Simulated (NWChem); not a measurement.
```
               SMILES    formula  geometry optimised at
-  ------------------  ---------  ---------------------
A          BrC(=C=C)F    C3H2BrF          PBE0/def2-SVP
B  [Cl][Ti](=[O])[Cl]     TiOCl2          PBE0/def2-SVP
C    N#CO[Si@@H](F)Cl  CHClFNOSi          PBE0/def2-SVP
D        C(=O)C[SiH3]    C2H6OSi          PBE0/def2-SVP
```

**Question.** Rank by dipole moment, lowest first, as NWChem gives it at PBE0/6-31G*. Flexible species stand in one conformer each, which need not be the lowest.

**Answer.** B (0.30 D), A (1.88 D), D (2.60 D), C (3.52 D)
